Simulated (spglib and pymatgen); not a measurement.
```cif
data_Ag10Al10Ba4
_chemical_formula_sum 'Ba4 Al10 Ag10'
_space_group_name_H-M_alt 'Amm2'
_space_group_IT_number 38
_space_group_name_Hall 'A 2 -2'
_cell_length_a 5.51039
_cell_length_b 11.10405
_cell_length_c 8.69366
_cell_angle_alpha 90.000
_cell_angle_beta 90.000
_cell_angle_gamma 90.000
loop_
_atom_site_label
_atom_site_type_symbol
_atom_site_symmetry_multiplicity
_atom_site_Wyckoff_symbol
_atom_site_fract_x
_atom_site_fract_y
_atom_site_fract_z
_atom_site_occupancy
Ba1 Ba 2 a 0.00000 0.00000 0.83746 1
Ba2 Ba 2 b 0.50000 0.50000 0.67805 1
Al1 Al 8 f 0.24984 0.20340 0.49398 1
Al2 Al 2 b 0.50000 0.50000 0.08392 1
Ag1 Ag 4 d 0.00000 0.20047 0.22128 1
Ag2 Ag 4 e 0.50000 0.30807 0.27092 1
Ag3 Ag 2 a 0.00000 0.00000 0.44026 1
```

**Question.** Which lines does a powder of this crystal give with Cu Kα1 radiation (λ = 1.54056 Å)?

**Answer.** Simulated powder pattern, Cu Kα1, λ = 1.54056 Å (kinematic, ideal powder, no thermal factors, no anomalous dispersion; the 30 strongest lines at most, above 1 %, up to 2θ = 90°):

| 2θ (°) | d (Å) | I/Imax (%) | hkl |
|---|---|---|---|
| 20.41 | 4.347 | 30 | (002) |
| 26.01 | 3.423 | 11 | (022) |
| 26.09 | 3.413 | 11 | (102) |
| 30.73 | 2.907 | 63 | (122) |
| 30.84 | 2.897 | 100 | (131) |
| 31.89 | 2.804 | 25 | (013) |
| 32.22 | 2.776 | 21 | (040) |
| 32.47 | 2.755 | 39 | (200) |
| 38.66 | 2.327 | 29 | (202) |
| 41.92 | 2.154 | 12 | (142) |
| 42.07 | 2.146 | 20 | (222) |
| 42.86 | 2.108 | 30 | (133) |
| 44.74 | 2.024 | 14 | (024) |
| 45.20 | 2.004 | 7.7 | (151) |
| 46.15 | 1.965 | 12 | (213) |
| 46.39 | 1.956 | 11 | (240) |
| 47.84 | 1.900 | 8.6 | (124) |
| 49.19 | 1.851 | 8.1 | (060) |
| 51.82 | 1.763 | 14 | (053) |
| 56.03 | 1.640 | 11 | (115) |
| 56.84 | 1.618 | 11 | (322) |
| 56.91 | 1.617 | 17 | (331) |
| 60.18 | 1.536 | 7.6 | (260) |
| 61.73 | 1.501 | 10 | (171) |
| 62.50 | 1.485 | 6.5 | (253) |
| 65.14 | 1.431 | 8.2 | (333) |
| 67.99 | 1.378 | 7.1 | (400) |
| 70.87 | 1.329 | 11 | (155) |
| 77.85 | 1.226 | 8.3 | (255) |
| 89.13 | 1.098 | 6.3 | (355) |

Structure: Materials Project mp-1228156, relaxed with DFT. (spglib and pymatgen; tolerance 0.01 Å.)
